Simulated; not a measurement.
Bond stretch in GaH, singlet.

- CASSCF(4,5)/cc-pVQZ
- RCCSD = CCSD on RHF/cc-pVQZ, cores with 3d frozen

The active space was taken from AVAS on the full valence shells. The lowest solution found at each distance is kept, so the active orbitals can change their character along the curve. Natural occupation numbers of the active orbitals and the T1 diagnostic of RCCSD:

| R / Å | occupations | T1 |
|---|---|---|
| 1.26 | 1.99 1.88 0.06 0.06 0.01 | 0.012 |
| 1.32 | 1.99 1.88 0.06 0.06 0.01 | 0.012 |
| 1.42 | 1.99 1.88 0.06 0.06 0.02 | 0.012 |
| 1.51 | 1.98 1.89 0.06 0.06 0.02 | 0.012 |
| 1.56 | 1.98 1.89 0.06 0.06 0.02 | 0.012 |
| 1.64 | 1.98 1.89 0.05 0.05 0.02 | 0.012 |
| 1.68 | 1.98 1.89 0.05 0.05 0.03 | 0.013 |
| 1.72 | 1.98 1.89 0.05 0.05 0.03 | 0.013 |
| 1.82 | 1.97 1.89 0.05 0.05 0.03 | 0.013 |
| 1.84 | 1.97 1.89 0.05 0.05 0.04 | 0.014 |
| 1.93 | 1.96 1.89 0.05 0.05 0.04 | 0.015 |
| 2.10 | 1.95 1.90 0.06 0.05 0.05 | 0.017 |
| 2.27 | 1.94 1.89 0.07 0.05 0.05 | 0.022 |
| 2.52 | 1.93 1.88 0.11 0.04 0.04 | 0.032 |
| 2.76 | 1.92 1.84 0.15 0.04 0.04 | 0.045 |
| 3.01 | 1.92 1.79 0.21 0.04 0.04 | 0.063 |
| 3.34 | 1.92 1.69 0.31 0.04 0.04 | 0.096 |
| 3.65 | 1.92 1.58 0.42 0.04 0.04 | 0.134 |

The T1 diagnostic of CCSD on the restricted reference of RCCSD exceeds 0.045 at 3.01 to 6.63 Å.
